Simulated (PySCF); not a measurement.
Gas-phase reaction: CH3CO (acetyl) + CH3OH ⇌ COOH + 2 CH3

Energies from PySCF, thermal terms from the rigid-rotor harmonic-oscillator model, ideal gas at 1 bar. Table values come from the NASA 1993 polynomials. After a fit of one offset per element over all species, the range-separated, M06-2X, PBE0/def2-QZVP and CCSD(T)/def2-TZVPP enthalpies, where run, lie to one side of the table for COOH (+33 kJ/mol): a fault of the table's entry, another state or a shared error of the levels is possible; this was not checked at source. † marks an energy on the PBE0/def2-TZVP geometry and frequencies. CCSD(T) freezes the core. Open shells (unrestricted): CH3CO (acetyl) (multiplicity 2), COOH (multiplicity 2), CH3 (multiplicity 2); the rest are closed-shell singlets. CCSD(T) isn't extrapolated to the basis-set limit; its ΔH°(298 K) is 305.1 kJ in def2-SVP and 316.3 kJ in def2-TZVPP. The harmonic model lacks anharmonicity and excited electronic states, which grow with temperature; levels with a mode under 35 cm⁻¹ are left out. Internal rotation in CH3CO (acetyl), CH3OH, COOH is treated as a harmonic vibration of one conformer, which makes the entropy rough. The table's entry may be an old estimate for CH3CO (acetyl), COOH (not checked at source).

ΔH° and ΔS° at 298 K: table 304 kJ, 133 J/K; BLYP/def2-TZVP† 294 kJ, 134 J/K; CCSD(T)/def2-SVP† 305 kJ, 134 J/K; M06-2X/def2-TZVP† 328 kJ, 134 J/K.

### Question
With the heat capacities included, give log10 K at 500, 800, 1000, 1400, 2500 K for each.

### Answer
```csv
T (K),table,BLYP/def2-TZVP†,CCSD(T)/def2-SVP†,M06-2X/def2-TZVP†
500,-24.7,-23.6,-24.7,-27.1
800,-12.6,-11.9,-12.6,-14.1
1000,-8.5,-8.0,-8.6,-9.8
1400,-3.8,-3.6,-4.0,-4.8
2500,1.2,1.2,0.9,0.5
```
Ten kJ in ΔG° is worth 1.04 decades in K at 500 K and 0.21 at 2500 K. Holding ΔH° and ΔS° at their 298 K values would give 0.6 (table), 0.9 (BLYP/def2-TZVP†), 0.6 (CCSD(T)/def2-SVP†) at 2500 K.
